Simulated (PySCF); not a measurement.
B(All)(Cl)(H) (C3H6BCl), SMILES C=CCBCl.

The structure is a stationary point at ωB97X-D3(BJ)/def2-SVP. One conformer was computed; it need not be the lowest.

These are PySCF with PBE/def2-TZVP values and carry that method's errors.

Gas-phase values at a fixed geometry.

Computed frontier levels, gap, dipole moment and polarisability:
- highest occupied level: -6.26 eV
- lowest empty level: -2.34 eV
- orbital gap: 3.92 eV
- dipole moment: 0.90 D
- quadrupole, principal values (traceless, Buckingham form, about the centre of nuclear charge): -3.61, 0.65, 2.96 D·Å
- mean static polarisability: 65.1 bohr³ (9.64 Å³)
- polarisability, principal values: 48.9, 59.2, 87.2 bohr³
